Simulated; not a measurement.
# Unnamed-code run on a sheet of PtSe2 (3 atoms in the cell): self-consistent single point

Method: PBE, PAW files (plane waves; the unnamed code).

Input as run:

Input for the unnamed code:
```yaml
crystal:
  lattice:
    - [3.688208, 0.000000, 0.000000]
    - [-1.844104, 3.194082, 0.000000]
    - [0.000000, 0.000000, 16.982038]
  atoms:
    - { symbol: Pt, position_ang: [0.000000, 0.000000, 8.491019] }
    - { symbol: Se, position_ang: [-0.000002, 2.129389, 9.982042] }
    - { symbol: Se, position_ang: [1.844106, 1.064693, 6.999996] }
kpoints:
  mp_grid: { grid: [7, 7, 1] }
hamiltonian:
  xc: pbe
  pseudopotentials: { paw: { folder: ./paw }, kind: paw }
scf:
  occupations: { method: cold, width: 0.1 eV }
output:
  forces: true
  eigenvalues: true
  stress: true
```

Output (repeated stretches shortened):

```
WARN the atoms were moved onto the symmetric positions of the space group found under crystal.symmetry.tolerance 1.0e-5 (fractional …
WARN basis.ecutwfc = 420 eV, the default
WARN dft: RAYON_NUM_THREADS=1 ignored (pool sized by the plan → 1); use --threads N
Pseudopotentials: kind: paw
Pseudopotential: Pt, paw, valence charge 18
Pseudopotential: Se, paw, valence charge 16
Crystal: 3 atoms, lattice volume = 200.056 Å³
Basis set: ecut = 420 eV, 3885 PW (Γ), exchange–correlation on 50×50×240 points (8 copies of the dense FFT grid, shifted against one another)
Bands: 30, of which v1, the nominal top of the filled ones, is band 25 counted from 1 (24 counted from 0)
Symmetry: 12 space group operations
Space group: P-3m1 (ITA 164), of the structure as read, at distance tolerance 5.8e-5 Å
k-points: 8 of 49
Initial density: superposition of atomic densities (neutral atoms: chi_scale 0, normalization atom)
Initial wavefunctions: pseudopotential atomic-orbital guess
Eigensolver: davidson
Functional: x = pbe(κ = 0.804, μ = 0.2195149727645171), c = pbe(β = 0.06672455060314922)
SCF iter   1: F=—  HF=-23464.614093 eV  |F-HF|=—  |Δ(HF+E_count)|=         —  Δρ=4.53e-2  dr2=4.55e0  ethr=3.10e-3  ⟨swp⟩=7.5  Hψ=1073  notcnv=0
all-band conjugate gradients solve this SCF's bands
preconditioner: auto → Resta (q_TF=auto, 2.165 Å⁻¹)
SCF iter   2: F=—  HF=-23464.222891 eV  |F-HF|=—  |Δ(HF+E_count)|=   3.91e-1  S|Δr|=   2.59e-5  Δρ=2.32e-2  dr2=2.36e0  ethr=3.10e-3  ⟨swp⟩=3.0  Hψ=559  notcnv=0  defer=8
SCF iter   3: F=—  HF=-23463.835249 eV  |F-HF|=—  |Δ(HF+E_count)|=   3.88e-1  S|Δr|=   2.60e-5  Δρ=1.03e-2  dr2=1.01e-1  ethr=3.10e-3  ⟨swp⟩=2.0  Hψ=362  notcnv=0  defer=6
SCF iter   4: F=—  HF=-23463.821941 eV  |F-HF|=—  |Δ(HF+E_count)|=   1.33e-2  S|Δr|=    0.00e0  Δρ=1.38e-3  dr2=6.03e-3  ethr=2.02e-4  ⟨swp⟩=2.0  Hψ=346  notcnv=0  defer=6
SCF iter   5: F=—  HF=-23463.821254 eV  |F-HF|=—  |Δ(HF+E_count)|=   6.87e-4  S|Δr|=    0.00e0  Δρ=3.51e-4  dr2=2.69e-4  ethr=1.21e-5  ⟨swp⟩=2.8  Hψ=403  notcnv=0  defer=6
SCF iter   6: F=—  HF=-23463.821339 eV  |F-HF|=—  |Δ(HF+E_count)|=   8.51e-5  S|Δr|=    0.00e0  Δρ=1.36e-4  dr2=5.62e-5  ethr=5.38e-7  ⟨swp⟩=2.6  Hψ=407  notcnv=0  defer=6
SCF iter   7: F=—  HF=-23463.821373 eV  |F-HF|=—  |Δ(HF+E_count)|=   3.40e-5  S|Δr|=    0.00e0  Δρ=3.31e-5  dr2=3.25e-6  ethr=1.12e-7  ⟨swp⟩=2.8  Hψ=400  notcnv=0  defer=5
SCF iter   8: F=—  HF=-23463.821375 eV  |F-HF|=—  |Δ(HF+E_count)|=   1.90e-6  S|Δr|=    0.00e0  Δρ=8.99e-6  dr2=2.86e-7  ethr=6.50e-9  ⟨swp⟩=2.0  Hψ=313  notcnv=0  defer=5
SCF iter   9: F=-23463.821375 eV  HF=-23463.821375 eV  |F-HF|=3.97e-9  |Δ(HF+E_count)|=   6.59e-8  S|Δr|=    0.00e0  Δρ=9.37e-7  dr2=1.17e-9  ethr=2.00e-10  ⟨swp⟩=10.4  Hψ=1072  notcnv=0
SCF 1 converged in 9 iterations: F = -23463.821375 eV  dr2 = 1.17e-9
SCF converged after 9 iterations
Stability not checked (fill_not_monotonic)
Free energy (F): -23463.821375 eV
Harris-Foulkes:  -23463.821375 eV  (|F-HF|=3.97e-9)
Internal energy: -23463.821375 eV  (E = F + TS)
E sigma→0 (E₀):  -23463.821375 eV
Fermi energy:    0.509556 eV
Step filling:    the computed levels leave a gap of 1.0151 eV = 10.2 smearing widths
--- Per-component energies (eV) ---
  E_band       = -1570.064787
  E_kinetic    = 811.567239
  E_local      = -36750.453584  (includes V_loc(G=0)·N_el)
  E_nonlocal   = -504.182713
  E_hartree    = 18008.358146
  E_xc         = -399.782073
  E_vxc        = -448.409929  (∫ρ·V_xc dr)
  E_paw        = -13744.539229  (= ΣΔE_a)
  E_vpaw       = -695.300699  (= ΣTr[D̂ρ^β])
  E_aug_tail   = 0.000373  (compensation charges beyond the density's cutoff)
  E_ewald      = 9115.210466
  E_smearing   = 0.000000  (= −TS)
  E_closure    = -0.000000  (closes the sum)
  Σ components = -23463.821375   (vs F -23463.821375, Δ=0.00e0)
--- Forces (eV/Å), atoms counted from 1 ---
  atom   1  Pt     0.00000000     0.00000000     0.00000000
  atom   2  Se    -0.00000000    -0.00000000    -1.49153774
  atom   3  Se     0.00000000     0.00000000     1.49153774
  max |Σ_I F_I| component: 2.89e-19 eV/Å
--- Stress (GPa, compression-positive) ---
       -1.493562       0.000000       0.000000
        0.000000      -1.493562      -0.000000
        0.000000      -0.000000      -3.562269
  P = ⅓ Tr σ = -2.1831 GPa (-21.831 kbar)
  The stress holds the Pulay correction. Without it, at fixed plane waves, as pw.x and ABINIT print it: P = -2.1938 GPa
--- Band table (eV; the first three rows and the last of 8) ---
  k-point 0: bands = ["-98.5920", "-52.7655", "-52.6740", "-52.6740", "-47.6371", "-47.6371", "-47.6364", "-47.6364", "-47.6210", "-47.6210", "-47.6198", "-47.6198", "-47.6144", "-47.6141", "-13.7811", "-12.6188", "-5.2381", "-4.5422", "-4.5422", [...]
  k-point 1: bands = ["-98.5920", "-52.7654", "-52.6760", "-52.6745", "-47.6370", "-47.6369", "-47.6365", "-47.6363", "-47.6209", "-47.6208", "-47.6200", "-47.6198", "-47.6143", "-47.6141", "-13.5855", "-12.5783", "-5.0095", "-4.6646", "-4.4554", [...]
  k-point 2: bands = ["-98.5919", "-52.7650", "-52.6805", "-52.6758", "-47.6368", "-47.6367", "-47.6366", "-47.6361", "-47.6207", "-47.6206", "-47.6204", "-47.6199", "-47.6141", "-47.6140", "-13.0887", "-12.4850", "-4.9184", "-4.5369", "-4.3539", [...]
  k-point 7: bands = ["-98.5918", "-52.7646", "-52.6827", "-52.6801", "-47.6367", "-47.6364", "-47.6364", "-47.6359", "-47.6211", "-47.6204", "-47.6202", "-47.6199", "-47.6138", "-47.6138", "-12.4086", "-12.3723", "-5.2424", "-4.5949", "-4.4190", [...]
```

The run converged in 9 iterations.

The starting cell was generated: these elements placed on a structure prototype, without a prior relaxation; it need not be a known phase or ordering of this composition. Its lattice was rescaled in the plane by a random factor within 2.5 % of one. Spin-orbit coupling is off. Forces in this geometry exceed 1 eV/Å.
